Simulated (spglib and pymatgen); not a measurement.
**Na2TiF6: a form to analyse**

A powder of Na2TiF6 is trigonal.

Simulated powder pattern, Fe Kα, λ = 1.93735 Å (kinematic, ideal powder, no thermal factors, no anomalous dispersion; the 18 strongest lines at most, above 1 %, up to 2θ = 90°):

```json
[
 {"2θ (°)": "23.72", "I/Imax (%)": "78"},
 {"2θ (°)": "24.60", "I/Imax (%)": "11"},
 {"2θ (°)": "28.22", "I/Imax (%)": "68"},
 {"2θ (°)": "34.43", "I/Imax (%)": "46"},
 {"2θ (°)": "37.19", "I/Imax (%)": "27"},
 {"2θ (°)": "41.70", "I/Imax (%)": "14"},
 {"2θ (°)": "44.59", "I/Imax (%)": "23"},
 {"2θ (°)": "49.02", "I/Imax (%)": "100"},
 {"2θ (°)": "55.15", "I/Imax (%)": "11"},
 {"2θ (°)": "57.10", "I/Imax (%)": "6.8"},
 {"2θ (°)": "67.44", "I/Imax (%)": "79"},
 {"2θ (°)": "68.02", "I/Imax (%)": "11"},
 {"2θ (°)": "71.46", "I/Imax (%)": "24"},
 {"2θ (°)": "72.59", "I/Imax (%)": "7.7"},
 {"2θ (°)": "76.13", "I/Imax (%)": "41"},
 {"2θ (°)": "83.06", "I/Imax (%)": "4.8"},
 {"2θ (°)": "87.38", "I/Imax (%)": "5.8"},
 {"2θ (°)": "87.91", "I/Imax (%)": "4.0"}
]
```

Question: What lattice and cell parameters give these lines?

Answer: Centring P, a = 9.427 Å, b = 9.427 Å, c = 4.548 Å, α = 90.00°, β = 90.00°, γ = 120.00°. Lines: 23.72° (1 1 -2 0), 24.60° (0001), 28.22° (1 0 -1 1)+(0 1 -1 1), 34.43° (1 1 -2 1), 37.19° (0 2 -2 1)+(2 0 -2 1), 41.70° (3 0 -3 0), 44.59° (2 1 -3 1)+(1 2 -3 1), 49.02° (0 3 -3 1)+(3 0 -3 1), 55.15° (2 2 -4 1), 57.10° (3 1 -4 1)+(1 3 -4 1), 67.44° (3 0 -3 2)+(0 3 -3 2), 68.02° (3 2 -5 1)+(2 3 -5 1), 71.46° (4 1 -5 1)+(1 4 -5 1), 72.59° (2 2 -4 2), 76.13° (3 3 -6 0), 83.06° (4 2 -6 1)+(2 4 -6 1), 87.38° (4 1 -5 2)+(1 4 -5 2), 87.91° (5 1 -6 1)+(1 5 -6 1). The structure behind the pattern has space group P-3m1 (No. 164); the lines alone need not fix it.

Coordinates from mp-18075 of the Materials Project (computed, not measured). (spglib and pymatgen; tolerance 0.01 Å.)
